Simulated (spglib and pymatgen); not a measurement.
**Hf2Be17 structure problem**

A powder of Hf₂Be₁₇ is hexagonal.

Simulated powder pattern, Cu Kα, λ = 1.54184 Å (kinematic, ideal powder, no thermal factors, no anomalous dispersion; the 18 strongest lines at most, above 1 %, up to 2θ = 90°):

```csv
2θ (°),I/Imax (%)
13.70,19
18.35,66
23.84,100
24.44,32
30.25,24
34.41,93
38.88,25
39.66,12
41.93,31
48.80,23
49.13,44
53.19,12
55.32,17
56.21,19
66.25,14
67.33,14
71.76,24
72.53,13
```

Q: What lattice and cell parameters give these lines?

A: Centring P, a = b = 7.4645 Å, c = 7.2831 Å, α = β = 90.00°, γ = 120.00°. Lines: 13.70° (1 0 -1 0), 18.35° (1 0 -1 1), 23.84° (1 1 -2 0), 24.44° (0002), 30.25° (2 0 -2 1), 34.41° (1 1 -2 2), 38.88° (2 1 -3 1), 39.66° (1 0 -1 3), 41.93° (3 0 -3 0), 48.80° (2 2 -4 0), 49.13° (3 0 -3 2), 53.19° (2 1 -3 3), 55.32° (2 2 -4 2), 56.21° (1 1 -2 4), 66.25° (4 1 -5 0), 67.33° (3 0 -3 4), 71.76° (4 1 -5 2), 72.53° (2 2 -4 4). The structure behind the pattern has space group P6₃/mmc (No. 194); the lines alone need not fix it.

Structure: Materials Project mp-1198059, relaxed with DFT. Worked out with spglib and pymatgen to 0.01 Å.
